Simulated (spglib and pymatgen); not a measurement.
```cif
data_O8Si4
_chemical_formula_sum 'Si4 O8'
_space_group_name_H-M_alt 'P21'
_space_group_IT_number 4
_space_group_name_Hall 'P 2yb'
_cell_length_a 4.93078
_cell_length_b 8.17971
_cell_length_c 5.00506
_cell_angle_alpha 90.000
_cell_angle_beta 118.368
_cell_angle_gamma 90.000
loop_
_atom_site_label
_atom_site_type_symbol
_atom_site_symmetry_multiplicity
_atom_site_Wyckoff_symbol
_atom_site_fract_x
_atom_site_fract_y
_atom_site_fract_z
_atom_site_occupancy
Si1 Si 2 a 0.41854 0.43778 0.65051 1
Si2 Si 2 a 0.25425 0.06366 0.69378 1
O1 O 2 a 0.54882 0.44627 0.40978 1
O2 O 2 a 0.34922 0.25069 0.69056 1
O3 O 2 a 0.10911 0.54542 0.53410 1
O4 O 2 a 0.32250 0.01129 0.03056 1
```

**Question.** With the formal charges Si +4, O -2, give the electrostatic site potentials and the Ewald energy per formula unit.

**Answer.** Ewald energy -158.53 eV per SiO2 (-15296 kJ/mol). Potentials: Si (2a at 0.419, 0.438, 0.651) -48.09 V, Si (2a at 0.254, 0.064, 0.694) -48.10 V, O (2a at 0.549, 0.446, 0.410) 31.01 V, O (2a at 0.349, 0.251, 0.691) 31.51 V, O (2a at 0.109, 0.545, 0.534) 31.15 V, O (2a at 0.323, 0.011, 0.031) 31.00 V (zero of potential: the cell average). This is the point-charge term alone, without repulsion, polarisation or covalency.

The structure is the DFT-relaxed one (GGA, GGA+U or r2SCAN) of Materials Project entry mp-972808. Worked out with spglib and pymatgen to 0.01 Å.
